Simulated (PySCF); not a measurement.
Gas-phase reaction: 2 CH3SiH + C4H6 (butadiene) + 4 H ⇌ 2 (CH3)3Si

Method: PySCF energies plus ideal-gas RRHO corrections (1 bar). † marks an energy on the PBE0/def2-TZVP geometry and frequencies. CCSD(T) freezes the core. Open shells (unrestricted): H (multiplicity 2), (CH3)3Si (multiplicity 2); the rest are closed-shell singlets. CH3SiH, (CH3)3Si: computed as isolated molecules; such fragments, hydroxides, amides, oligomers or adducts are transient or little studied in the gas. CCSD(T) isn't extrapolated to the basis-set limit. The harmonic model lacks anharmonicity and excited electronic states, which grow with temperature; levels with a mode under 35 cm⁻¹ are left out. Internal rotation in CH3SiH, C4H6 (butadiene), (CH3)3Si is treated as a harmonic vibration of one conformer, which makes the entropy rough.

ΔH° and ΔS° at 298 K: BLYP/def2-TZVP† -1261 kJ, -583 J/K; CCSD(T)/def2-SVP† -1262 kJ, -583 J/K; HF/def2-TZVP† -1158 kJ, -583 J/K; M06-2X/def2-TZVP† -1349 kJ, -583 J/K.

Task: With the heat capacities included, give log10 K (1 bar) at 500, 1400, 1800, 2000, 2500 K from BLYP/def2-TZVP†, CCSD(T)/def2-SVP†, HF/def2-TZVP†, M06-2X/def2-TZVP†.

Result: 
```csv
T (K),BLYP/def2-TZVP†,CCSD(T)/def2-SVP†,HF/def2-TZVP†,M06-2X/def2-TZVP†
500,101.1,101.2,90.2,110.2
1400,15.5,15.6,11.7,18.8
1800,5.0,5.0,2.0,7.5
2000,1.3,1.3,-1.4,3.6
2500,-5.3,-5.3,-7.5,-3.5
```
